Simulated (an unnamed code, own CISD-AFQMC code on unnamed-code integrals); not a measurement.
H4NSSi, SMILES `[SiH3][N+]S` (excited triplet) (charge 1, multiplicity 3). This triplet is an excited state, 0.89 eV above the relaxed singlet at the level frozen-core CCSD(T)/cc-pVTZ // B3LYP-D3(BJ)/def2-TZVP (unnamed code).

Cartesian coordinates (Å):
```xyz
7

Si    -1.1345     0.0206     0.0697
N      0.6448    -0.1844    -0.0868
S      2.1468    -0.6312     0.0399
H     -1.4026     0.0257     1.5149
H     -1.6677    -1.1276    -0.6837
H     -1.3094     1.3218    -0.6045
H      2.7225     0.5751    -0.2495
```
Charge +1, spin multiplicity 3.

Frozen-core correlation energies in cc-pVDZ at a geometry from B3LYP-D3(BJ)/def2-TZVP, on an HF energy of -742.91018 Ha (<S^2> = 2.04). Wave-function levels are from the unnamed code, the walk from an own CISD-AFQMC code on the unnamed code integrals (time step 0.005/Ha, trial state from CCSD amplitudes, largest double 0.03).

```tsv
level	correlation energy (mHa)
MP2	-343.5
CCSD	-398.1
CCSD(T)	-409.9
```

Task: What correlation energy does phaseless AFQMC give, and where does it lie among these levels?

Result: -411.3 ± 0.4 mHa (one standard error). AFQMC minus each level: MP2 -67.8 mHa, CCSD -13.2 mHa, CCSD(T) -1.4 mHa.
